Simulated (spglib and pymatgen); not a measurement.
```cif
data_Cl16Li8Mn4
_chemical_formula_sum 'Li8 Mn4 Cl16'
_space_group_name_H-M_alt 'Imma'
_space_group_IT_number 74
_space_group_name_Hall '-I 2b 2'
_cell_length_a 7.35565
_cell_length_b 7.45174
_cell_length_c 10.36840
_cell_angle_alpha 90.000
_cell_angle_beta 90.000
_cell_angle_gamma 90.000
loop_
_space_group_symop_operation_xyz
  'x, y, z'
  '-x, -y, -z'
  '-x, -y+1/2, z'
  'x, y+1/2, -z'
  'x, -y, -z'
  '-x, y, z'
  '-x, y+1/2, -z'
  'x, -y+1/2, z'
  'x+1/2, y+1/2, z+1/2'
  '-x+1/2, -y+1/2, -z+1/2'
  '-x+1/2, -y, z+1/2'
  'x+1/2, y, -z+1/2'
  'x+1/2, -y+1/2, -z+1/2'
  '-x+1/2, y+1/2, z+1/2'
  '-x+1/2, y, -z+1/2'
  'x+1/2, -y, z+1/2'
loop_
_atom_site_label
_atom_site_type_symbol
_atom_site_symmetry_multiplicity
_atom_site_Wyckoff_symbol
_atom_site_fract_x
_atom_site_fract_y
_atom_site_fract_z
_atom_site_occupancy
Li1 Li 4 e 0.00000 0.25000 0.13595 1
Li2 Li 4 d 0.25000 0.25000 0.75000 1
Mn1 Mn 4 b 0.00000 0.00000 0.50000 1
Cl1 Cl 8 i 0.23858 0.25000 0.50254 1
Cl2 Cl 8 h 0.00000 0.01443 0.74019 1
```

Problem. With the formal charges Li +1, Mn +2, Cl -1, give the electrostatic site potentials and the Ewald energy per formula unit.

Solution. Ewald energy -46.59 eV per Li2MnCl4 (-4495 kJ/mol). Potentials: Li (4e) -10.98 V, Li (4d) -10.22 V, Mn (4b) -15.93 V, Cl (8i) 10.37 V, Cl (8h) 9.68 V (zero of potential: the cell average). This is the point-charge term alone, without repulsion, polarisation or covalency.

Coordinates from mp-34148 of the Materials Project (computed, not measured). By spglib and pymatgen, symprec 0.01 Å.
